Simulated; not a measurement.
DFT, LDA, plane waves, its soft PAW files of 3 December: H2, long cell, atoms displaced (from the phase in space group 139, mp-850274) (H32), 32 atoms. Basis and mesh were picked for this test and aren't claimed converged.

```yaml
cell: 3.57, 3.57, 57.15 Å; 105.6, 105.6, 117.5°
distance_to_the_nearest_atom: 0.65 to 0.80 Å
task: single point
k mesh: 6×6×1
hamiltonian.xc: lda
kind_of_files: paw
scf.occupations.method: fermi_dirac
scf.occupations.width: 0.05 eV
output.forces: true
binding of workers (--pin): off
k-point pools (--kpoint-pools): 1
memory maximum (--max-ram): 8GiB
accuracy: medium (default)
basis.precision: auto (default)
basis.xc_grid: 1 (default)
scf.eigensolver.kind: auto (default)
scf.convergence.dr2_threshold: 5.52911e-07 (default)
scf.lower_state_search: light (default)
k-points after symmetry: 20
bands_at_the_start: 48
electrons: 32
plane waves at Γ: 10715
cutoff (eV): 420
FFT grid: 24×24×384
symmetry_operations: 1
```

Settings of this run: scf.mixing.algorithm = broyden, scf.mixing.preconditioner = kerker, scf.algorithm = auto; 4 threads.

| iteration | dr2 (eV) | Hψ |
|---|---|---|
| 1 | 2.34e1 | 6076 |
| 2 | 6.56e0 | 1663 |
| 3 | 1.55e-1 | 1089 |
| 4 | 2.82e-2 | 1323 |
| 5 | 1.37e-3 | 820 |
| 6 | 1.45e-4 | 843 |
| 7 | 1.29e-4 | 1052 |
| 8 | 8.14e-5 | 622 |
| 9 | 4.77e-5 | 893 |
| 10 | 2.31e-5 | 875 |
| 11 | 1.36e-5 | 539 |
| 12 | 5.79e-6 | 858 |
| 13 | 3.77e-6 | 714 |
| 14 | 3.26e-6 | 616 |
| 15 | 2.27e-6 | 523 |
| 16 | 1.48e-6 | 706 |
| 17 | 1.20e-6 | 542 |
| 18 | 7.46e-7 | 723 |
| 19 | 5.59e-7 | 1680 |
| 20 | 4.54e-7 | 1606 |

It converged after 20 SCF iterations.

**Question.** Which change of one setting makes this cycle converge in far fewer steps?

**Answer.** This is not unique; one that fits is scf.mixing.preconditioner = auto (default) (7 SCF iterations) or scf.mixing.preconditioner = none (7 SCF iterations) or scf.mixing.q_tf = 0.5 1/Å (9 SCF iterations), all else kept. The other changes of this size gave: scf.mixing.algorithm = auto (default) (17); scf.mixing.q_tf = 1.5 1/Å (17). With more settings changed, the fewest of all runs of this system: scf.mixing.algorithm = auto (default), scf.mixing.preconditioner = auto (default), scf.algorithm = direct_min (5). In that run the program took: scf.eigensolver.kind band_cg, --slots 4. The first change moves the result by: energy under 0.001 meV/atom, forces (largest component) 0.28 meV/Å. Counts are of single runs.

Keys are those of the program.
